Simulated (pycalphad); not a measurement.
CALPHAD calculation (pycalphad, COST 507 light-alloy database (1999)), 1 atm. These are 1990s assessments: newer ones move some temperatures and phases. Amounts are mole fractions of atoms.

Task: Give the equilibrium state of Al-92.71W (wt.%) at 977 °C.

Result: BCC_A2, fraction 0.653, with 98.2 W wt.%; AL4W, fraction 0.347, with 63.0 W wt.%.

Task: Give the equilibrium state of Al-92.71W (wt.%) at 1502 °C.

Result: BCC_A2, fraction 0.577, with 98.1 W wt.%; AL2W, fraction 0.423, with 77.3 W wt.%.

Database names, with the compositions (at.%) that they take in these runs: AL2W: Al 67 W 33; AL4W: Al 80 W 20. BCC_A2 is bcc.
